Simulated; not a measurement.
System: sum formula HBOF, charge 0, multiplicity 2. It need not be the lowest isomer of its formula. 
Geometry from a B3LYP-D3(BJ)/def2-TZVP optimisation:
```xyz
4

B     -0.2891     0.2478     0.3691
F     -0.9234    -0.5499    -0.4789
O      1.0299     0.4649     0.3508
H      1.5174    -0.0097    -0.3418
```
Charge 0, spin multiplicity 2.

Dipole moments at this geometry, in debye (magnitudes).

```
level                 program  dipole (D)
--------------------  -------  ----------
revPBE/def2-TZVPD     unnamed        1.58
r2SCAN0/def2-TZVPD    unnamed        1.57
CAM-B3LYP/def2-TZVPD  unnamed        1.57
wB97M-V/def2-TZVPD    unnamed        1.60
CCSD(T)/aug-cc-pVDZ   unnamed        1.59
```
